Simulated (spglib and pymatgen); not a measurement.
```cif
data_Al4Ca4F20
_chemical_formula_sum 'Ca4 Al4 F20'
_space_group_name_H-M_alt 'C2/c'
_space_group_IT_number 15
_space_group_name_Hall '-C 2yc'
_cell_length_a 8.72988
_cell_length_b 6.30672
_cell_length_c 7.31962
_cell_angle_alpha 90.000
_cell_angle_beta 114.913
_cell_angle_gamma 90.000
loop_
_atom_site_label
_atom_site_type_symbol
_atom_site_symmetry_multiplicity
_atom_site_Wyckoff_symbol
_atom_site_fract_x
_atom_site_fract_y
_atom_site_fract_z
_atom_site_occupancy
Ca1 Ca 4 e 0.00000 0.45493 0.25000 1
Al1 Al 4 a 0.00000 0.00000 0.00000 1
F1 F 8 f 0.22183 0.01764 0.61364 1
F2 F 4 e 0.00000 0.05943 0.25000 1
F3 F 8 f 0.48845 0.21655 0.02775 1
```

Task: Treat the ions as point charges Ca +2, Al +3, F -1: what are the Madelung potentials and the lattice sum per formula unit?

Result: Ewald energy -101.82 eV per CaAlF5 (-9824 kJ/mol). Potentials: Ca (4e) -19.54 V, Al (4a) -32.54 V, F (8f at 0.222, 0.018, 0.614) 12.57 V, F (4e) 15.18 V, F (8f at 0.488, 0.217, 0.028) 13.31 V (zero of potential: the cell average). This is the point-charge term alone, without repulsion, polarisation or covalency.

Coordinates from mp-8836 of the Materials Project (computed, not measured). Worked out with spglib and pymatgen to 0.01 Å.
